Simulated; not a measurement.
Gas-phase reaction in SMILES: CC[CH-]C=O -> CC(C)[C-]=O
Geometries: B3LYP-D3(BJ)/def2-TZVP minima from the program, one conformer each, not searched for the lowest.

Property: isomerisation energy (electronic energy difference), in eV. Valence correlation only, unless marked. No spin-orbit coupling. Non-relativistic. Anions need diffuse functions: aug- sets have them; def2-D sets add few; the other sets have none. CBS marks a two-point X^-3 extrapolation of the correlation energy; Hartree-Fock from the larger set. [CCSD(T)-MP2]/basis is that difference in the basis named.

```tsv
level	program	isomerisation energy (eV)
PBE0-D4/def2-TZVPD	unnamed code + dftd4	1.36
BHLYP-D3(BJ)/def2-TZVPD	unnamed code + dftd3	1.30
B2GP-PLYP-D3(BJ)/def2-TZVPD	unnamed code + dftd3	1.30
RPA@PBE/cc-pVTZ	unnamed code	[?]
CCSD/STO-3G	unnamed code	0.69
CCSD(T) with core electrons/cc-pwCVTZ	unnamed code	[?]
RI-MP2/CBS(aug-cc-pVTZ,aug-cc-pVQZ)+[CCSD(T)-MP2]/aug-cc-pVDZ	unnamed code	[?]
```

### Question
Complete the blanks.

### Answer

- RPA@PBE/cc-pVTZ, isomerisation energy (eV): 1.17
- CCSD(T) with core electrons/cc-pwCVTZ, isomerisation energy (eV): 1.26
- RI-MP2/CBS(aug-cc-pVTZ,aug-cc-pVQZ)+[CCSD(T)-MP2]/aug-cc-pVDZ, isomerisation energy (eV): 1.16
